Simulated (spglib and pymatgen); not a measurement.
CsTlF₃ in Fm-3m

```cif
data_Cs8F24Tl8
_chemical_formula_sum 'Cs8 Tl8 F24'
_space_group_name_H-M_alt 'Fm-3m'
_space_group_IT_number 225
_space_group_name_Hall '-F 4 2 3'
_cell_length_a 9.55995
_cell_length_b 9.55995
_cell_length_c 9.55995
_cell_angle_alpha 90.000
_cell_angle_beta 90.000
_cell_angle_gamma 90.000
loop_
_atom_site_label
_atom_site_type_symbol
_atom_site_symmetry_multiplicity
_atom_site_Wyckoff_symbol
_atom_site_fract_x
_atom_site_fract_y
_atom_site_fract_z
_atom_site_occupancy
Cs1 Cs 8 c 0.25000 0.25000 0.25000 1
Tl1 Tl 4 b 0.50000 0.50000 0.50000 1
Tl2 Tl 4 a 0.00000 0.00000 0.00000 1
F1 F 24 e 0.00000 0.00000 0.22766 1
```

Problem. What layers does a cut along (001) meet, and what is the surface unit cell?

Solution. Surface mesh 6.760 Å × 6.760 Å, angle 90.0°, area 45.70 Å². The stacking repeats (up to a lateral shift) every 4.780 Å. Layers (atoms within 0.1 Å grouped), per mesh:

```json
[
 {"layer": "1", "height (Å)": "0.00", "atoms": "F", "gap to next (Å)": "0.21"},
 {"layer": "2", "height (Å)": "0.21", "atoms": "Cs2", "gap to next (Å)": "0.21"},
 {"layer": "3", "height (Å)": "0.43", "atoms": "F", "gap to next (Å)": "2.18"},
 {"layer": "4", "height (Å)": "2.60", "atoms": "F4 Tl2", "gap to next (Å)": "2.18"}
]
```

Structure: Materials Project mp-1078203, relaxed with DFT. (spglib and pymatgen; tolerance 0.01 Å.)
